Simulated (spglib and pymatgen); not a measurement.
Simulated powder pattern, Fe Kα, λ = 1.93735 Å (kinematic, ideal powder, no thermal factors, no anomalous dispersion; the 14 strongest lines at most, above 1 %, up to 2θ = 90°):

```
2θ (°)  I/Imax (%)
------  ----------
14.48           38
15.02          100
18.64           10
18.65           10
30.35          9.3
36.16          8.8
40.70          6.2
45.12          7.4
45.38          7.1
49.48          8.8
54.21          7.1
60.53          8.0
62.57          6.5
62.61          6.5
```

Q: Which structure gives this pattern?
A) MoSe2, P-3m1 (No. 164), a = b = 3.3211 Å, c = 36.0445 Å, α = β = 90.00°, γ = 120.00°
B) TaBr5, C2/m (No. 12), a = 19.9689 Å, b = 19.0634 Å, c = 6.3584 Å, α = γ = 90.00°, β = 90.75°
C) Te2Mo, P-6m2 (No. 187), a = b = 3.5624 Å, c = 31.5633 Å, α = β = 90.00°, γ = 120.00°
D) MoBr2, Cmce (No. 64), a = 15.3763 Å, b = 11.9532 Å, c = 11.9636 Å, α = β = γ = 90.00°

A: D, MoBr2, Cmce (No. 64), a = 15.3763 Å, b = 11.9532 Å, c = 11.9636 Å, α = β = γ = 90.00°

Other candidates: Te2Mo, DFT-relaxed, Materials Project mp-1025576; TaBr5, DFT-relaxed, Materials Project mp-1203015; MoSe2, DFT-relaxed, Materials Project mp-1027692.

Structure: Materials Project mp-29555, relaxed with DFT. Analysis: spglib and pymatgen, 0.01 Å.
